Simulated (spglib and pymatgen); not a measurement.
# Tl$_{10}$Hg$_{3}$Cl$_{16}$: one structure

Space group I4/m (No. 87); a = b = 8.4600 Å, c = 23.9558 Å, α = β = γ = 90.00°

| atom | site | symmetry | x | y | z |
|---|---|---|---|---|---|
| Tl | 16i | 1 | 0.1673 | 0.3660 | 0.0891 |
| Tl | 4e | 4.. | 0.0000 | 0.0000 | 0.2663 |
| Hg | 2a | 4/m.. | 0.0000 | 0.0000 | 0.0000 |
| Hg | 4d | -4.. | 0.0000 | 0.5000 | 0.2500 |
| Cl | 4e | 4.. | 0.0000 | 0.0000 | 0.3991 |
| Cl | 16i | 1 | 0.3349 | 0.1658 | 0.1849 |
| Cl | 8h | m.. | 0.3257 | 0.1485 | 0.0000 |
| Cl | 4e | 4.. | 0.0000 | 0.0000 | 0.0991 |

Primitive lattice vectors (Å):
```
 -4.2300    4.2300   11.9779
  4.2300   -4.2300   11.9779
  4.2300    4.2300  -11.9779
```

Give the reciprocal lattice vectors (with 2π) and the volume of the Brillouin zone.

rows in 1/Å:
```
0.0000  0.7427  0.2623
0.7427  0.0000  0.2623
0.7427  0.7427  0.0000
```

Zone volume 0.2893 Å⁻³.

Reduce the Γ-centred 4×4×4 Monkhorst–Pack mesh by symmetry and time reversal: how many points are left?

14 of 64.

The structure is the DFT-relaxed one (GGA, GGA+U or r2SCAN) of Materials Project entry mp-573974. Worked out with spglib and pymatgen to 0.01 Å.
